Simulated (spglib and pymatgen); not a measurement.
## Li3CrO4 structure problem

```yaml
crystal:
  lattice:
    - [6.28809, 0.00000, 0.00000]
    - [0.00000, 5.35859, 0.00000]
    - [0.00000, 0.00000, 4.90448]
  atoms:
    - { symbol: Li, position: [0.50000, 0.15758, 0.48820] }
    - { symbol: Li, position: [0.00000, 0.84242, 0.98820] }
    - { symbol: Li, position: [0.74652, 0.33463, 0.99057] }
    - { symbol: Li, position: [0.75348, 0.66537, 0.49057] }
    - { symbol: Li, position: [0.25348, 0.33463, 0.99057] }
    - { symbol: Li, position: [0.24652, 0.66537, 0.49057] }
    - { symbol: Cr, position: [0.50000, 0.82997, 0.99867] }
    - { symbol: Cr, position: [0.00000, 0.17003, 0.49867] }
    - { symbol: O, position: [0.50000, 0.13215, 0.88848] }
    - { symbol: O, position: [0.00000, 0.86785, 0.38848] }
    - { symbol: O, position: [0.50000, 0.81713, 0.34609] }
    - { symbol: O, position: [0.00000, 0.18287, 0.84609] }
    - { symbol: O, position: [0.72706, 0.68657, 0.89110] }
    - { symbol: O, position: [0.77294, 0.31343, 0.39110] }
    - { symbol: O, position: [0.27294, 0.68657, 0.89110] }
    - { symbol: O, position: [0.22706, 0.31343, 0.39110] }
```

**Question.** Give the reciprocal lattice vectors (with 2π) and the volume of the Brillouin zone.

**Answer.** rows in 1/Å:
```
0.9992  0.0000  0.0000
0.0000  1.1725  0.0000
0.0000  0.0000  1.2811
```

Zone volume 1.501 Å⁻³.

**Question.** Reduce the Γ-centred 7×8×9 Monkhorst–Pack mesh by symmetry and time reversal: how many points are left?

**Answer.** 100 of 504.

Structure: Materials Project mp-770632, relaxed with DFT. Analysis: spglib and pymatgen, 0.01 Å.
